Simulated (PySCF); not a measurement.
Gas-phase reaction: 2 SiCl + 6 F + SiCl₄ ⇌ 3 SiCl₂F₂

Energies from PySCF, thermal terms from the rigid-rotor harmonic-oscillator model, ideal gas at 1 bar. † marks an energy on the PBE0/def2-TZVP geometry and frequencies; other levels use their own. CCSD(T) freezes the core. Open shells (unrestricted): SiCl (multiplicity 2), F (multiplicity 2); the rest are closed-shell singlets. Spin-orbit splitting is ignored; it lowers the true energy and changes the entropy of SiCl, F. CCSD(T) isn't extrapolated to the basis-set limit.

```tsv
level	ΔH°(298 K), kJ
CCSD(T)/def2-TZVPP†	?
PBE/def2-TZVP†	-3471
PBE0/def2-QZVP†	-3398
PBE0/def2-TZVP	?
ωB97M-V/def2-TZVP†	-3468
ωB97X-V/def2-TZVP†	?
```

Question: What belongs in the gaps?

Answer: 
- CCSD(T)/def2-TZVPP†, ΔH°(298 K), kJ: -3412
- PBE0/def2-TZVP, ΔH°(298 K), kJ: -3383
- ωB97X-V/def2-TZVP†, ΔH°(298 K), kJ: -3470
